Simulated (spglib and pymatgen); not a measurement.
# LiGdSe$_{2}$ in R-3m

Space group R-3m, hexagonal axes (No. 166); a = b = 4.103 Å, c = 19.388 Å, α = β = 90.00°, γ = 120.00°

| atom | site | symmetry | x | y | z |
|---|---|---|---|---|---|
| Li | 3b | -3m | 0.0000 | 0.0000 | 0.5000 |
| Gd | 3a | -3m | 0.0000 | 0.0000 | 0.0000 |
| Se | 6c | 3m | 0.0000 | 0.0000 | 0.2484 |

All Se atoms are moved by 0.15 Å along [110], the rest is kept.

Question: Give the symmetry of the changed crystal and its independent sites.

Answer: Monoclinic, point group 2 (order 2, from 12), Pearson symbol mS8. Sites in one of the equivalent settings:

Space group C2 (No. 5); a = 7.1074 Å, b = 4.1035 Å, c = 6.8834 Å, α = γ = 90.00°, β = 110.13°

| atom | site | symmetry | x | y | z |
|---|---|---|---|---|---|
| Li | 2b | 2 | 0.0000 | 0.5000 | 0.5000 |
| Gd | 2a | 2 | 0.0000 | 0.0000 | 0.0000 |
| Se | 4c | 1 | 0.2484 | 0.0366 | 0.7451 |

Structure: Materials Project mp-15792, relaxed with DFT. By spglib and pymatgen, symprec 0.01 Å.
